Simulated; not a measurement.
Input for the program: R-BHLYP/def2-TZVPPD on PH3 (SMILES P). Files ending in .json are basis or fitting sets from the Basis Set Exchange.

Input for the program:
```yaml
crystal:
  periodic: [false, false, false]
  atoms:
    - {symbol: P, position_ang: [-0.34391695, -0.01234497, -0.17922877]}
    - {symbol: H, position_ang: [0.09115328, -1.31062611, 0.18881513]}
    - {symbol: H, position_ang: [-0.02942802, -0.19998314, -1.55006455]}
    - {symbol: H, position_ang: [0.90720725, 0.58561092, 0.11644381]}
basis:
  gaussian:
    orbitals: def2-TZVPPD.json
hamiltonian:
  xc: {name: BHLYP}
scf: {lower_state_search: off}
```

The head of its log:

```
Functional definition: BHLYP
[...]
these checks for a lower state are left out or cut short: stability, starts, cluster_reference, orbital_swaps, neighbouring_geometries, increment
integrals: 0.02 GiB planned
528 factors; their error is unknown
mean field: 0.22 GiB planned
mean field evaluation 1: about -9337.1859 eV, gradient 8.9e0 eV
mean field evaluation 2: about -9337.4199 eV, gradient 5.2e0 eV
```

Question: Predict the final total energy.

Answer: -343.1478 hartree.
